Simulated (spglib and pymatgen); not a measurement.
# NdTe in Fm-3m

Space group Fm-3m (No. 225); a = 6.365 Å, b = 6.365 Å, c = 6.365 Å, α = 90.00°, β = 90.00°, γ = 90.00°

```tsv
atom	site	symmetry	x	y	z
Nd	4a	m-3m	0.0000	0.0000	0.0000
Te	4b	m-3m	0.5000	0.5000	0.5000
```

In the conventional cell, repeated periodically, the Te atom at (0.5000, 0.5000, 0.5000) of the first cell is replaced by Sc; no atom relaxes.

Which space group has the crystal after this change?

Cubic, point group m-3m (order 48, from 48), Pearson symbol cP8. Geometry alone; nothing is said of energy. Sites in one of the equivalent settings:

Space group Pm-3m (No. 221); a = 6.3646 Å, b = 6.3646 Å, c = 6.3646 Å, α = 90.00°, β = 90.00°, γ = 90.00°

```csv
atom,site,symmetry,x,y,z
Nd,1a,m-3m,0.0000,0.0000,0.0000
Te,3d,4/mm.m,0.0000,0.0000,0.5000
Nd,3c,4/mm.m,0.0000,0.5000,0.5000
Sc,1b,m-3m,0.5000,0.5000,0.5000
```

The structure is the DFT-relaxed one (GGA, GGA+U or r2SCAN) of Materials Project entry mp-570. Worked out with spglib and pymatgen to 0.01 Å.
